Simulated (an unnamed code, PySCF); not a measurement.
ReO2F, SMILES [O]=[Re](=[O])[F] (connectivity only; charge and spin as stated), neutral, multiplicity 3. Atoms are numbered in the order given.

```xyz
4

Re    -0.0186     0.0084     0.0000
O     -0.8359     0.0091     1.4965
O     -0.8359     0.0091    -1.4965
F      1.8747     0.0068     0.0000
```
Charge 0, spin multiplicity 3.

The structure is a stationary point at B3LYP-D3(BJ)/def2-TZVP. The multiplicity is an assumed one; other spin states were not compared. The def2 effective core potentials stand for the cores of Re; spin–orbit coupling is left out.

Two levels are set side by side: PBE-D3(BJ)/def2-TZVP (unnamed code) and B3LYP-D3(BJ)/def2-TZVP (unnamed code). Each level has its own optimised geometry; the coordinates shown are those of the second. Frequencies come from the Hessian of PySCF at each geometry. Differences are taken from unrounded values.

```
quantity                            B3LYP-D3(BJ)
----------------------------------  ------------
mean bond length (Å)                       1.768
bond Re1–O2 (Å)                            1.705
bond Re1–O3 (Å)                            1.705
bond Re1–F4 (Å)                            1.893
highest harmonic wavenumber (cm⁻¹)          1036
mean harmonic wavenumber (cm⁻¹)              541
zero-point energy (kcal/mol)                4.64
```

Task: What does PBE-D3(BJ) give, and how far is it from B3LYP-D3(BJ)? (An estimate is asked for; the answer gives what the named calculation found.)

Result: 
```tsv
quantity	PBE-D3(BJ)	PBE-D3(BJ) minus B3LYP-D3(BJ)
mean bond length (Å)	1.777	0.009
bond Re1–O2 (Å)	1.715	0.010
bond Re1–O3 (Å)	1.715	0.010
bond Re1–F4 (Å)	1.900	0.006
highest harmonic wavenumber (cm⁻¹)	998	-37
mean harmonic wavenumber (cm⁻¹)	523	-18
zero-point energy (kcal/mol)	4.48	-0.15
```

Exact exchange shortens and stiffens bonds; PBE has none. Differences between two approximate levels are no errors against the true value.
